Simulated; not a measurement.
Defect migration in hcp Co, ferromagnetic: Mn-vacancy pair (Mn on one host Co site, one Co site vacant), neutral cell. Calculation: PBE, PAW (plane waves to 420 eV).

36-site cell at the relaxed PBE lattice, a 2×2×2 k-point mesh shifted by half a step along c, smearing 0.10 eV, spin-polarised, no finite-size correction. No zero-point or tunnelling terms. The spin state grew from a typed start, and others were not tried. Forms of the defect that were not tried may lie lower.

Barriers: single points on a 4×4×4 k-point mesh shifted by half a step along c at the bands' geometries (they differ from the bands' own by up to 0.07 eV, and are uncertain by about as much).

Relaxed starting cell (atoms counted from 1):

```
CELL_PARAMETERS angstrom
      7.47875     0.00000     0.00000
     -3.73938     6.47679     0.00000
      0.00000     0.00000     8.06523
ATOMIC_POSITIONS crystal
  Mn 0.10473 0.21937 0.13403
  Co 0.10692 0.22043 0.62143
  Co 0.11059 0.55574 0.12802
  Co 0.11070 0.55560 0.62743
  Co 0.11047 0.88872 0.12802
  Co 0.11063 0.88906 0.62746
  Co 0.44295 0.22082 0.12678
  Co 0.44395 0.22232 0.62806
  Co 0.44310 0.55623 0.12677
  Co 0.44402 0.55571 0.62803
  Co 0.44331 0.88869 0.12827
  Co 0.44437 0.88923 0.62683
  Co 0.77417 0.21998 0.12907
  Co 0.77893 0.22113 0.62547
  Co 0.77708 0.55551 0.12769
  Co 0.77741 0.55571 0.62723
  Co 0.77415 0.88831 0.12905
  Co 0.77884 0.89184 0.62551
  Co 0.22455 0.11129 0.37890
  Co 0.22010 0.11090 0.87594
  Co 0.22462 0.44738 0.37892
  Co 0.22025 0.44324 0.87593
  Co 0.22143 0.77779 0.37749
  Co 0.22105 0.77752 0.87768
  Co 0.55808 0.11303 0.37785
  Co 0.55563 0.11183 0.87718
  Co 0.55583 0.44492 0.37689
  Co 0.55424 0.44411 0.87799
  Co 0.55800 0.77910 0.37783
  Co 0.55565 0.77789 0.87718
  Co 0.88728 0.11069 0.87929
  Co 0.88791 0.44158 0.37704
  Co 0.88684 0.44311 0.87713
  Co 0.88786 0.78055 0.37703
  Co 0.88676 0.77770 0.87713
```
Starting moments (μB, in the order of the record's atoms Mn Co Co Co Co Co Co Co Co Co Co Co Co Co Co Co Co Co Co Co Co Co Co Co Co Co Co Co Co Co Co Co Co Co Co): -3.0 1.7 1.5 1.7 1.5 1.7 1.5 1.7 1.5 1.7 1.6 1.7 1.6 1.7 1.7 1.7 1.6 1.7 1.5 1.6 1.5 1.6 1.7 1.7 1.7 1.7 1.7 1.7 1.7 1.7 1.4 1.7 1.7 1.7 1.7.

End state 1 differs by these moves (Å; atoms that move under 0.08 Å are left out):

```csv
atom,element,Δx,Δy,Δz
1,Mn,-1.18,-0.68,1.91
```

Q: Predict the forward and backward barriers to end state 1 from PBE, PAW.

A: forward 0.74 eV, backward 0.74 eV; at the saddle point atom 1 has neighbours 4 Co at 2.34, 4 Co at 2.73, Co at 2.98, Co at 3.00 Å. The saddle point's order was not checked, and it lies on a symmetry element of the cell, where a band can be held.
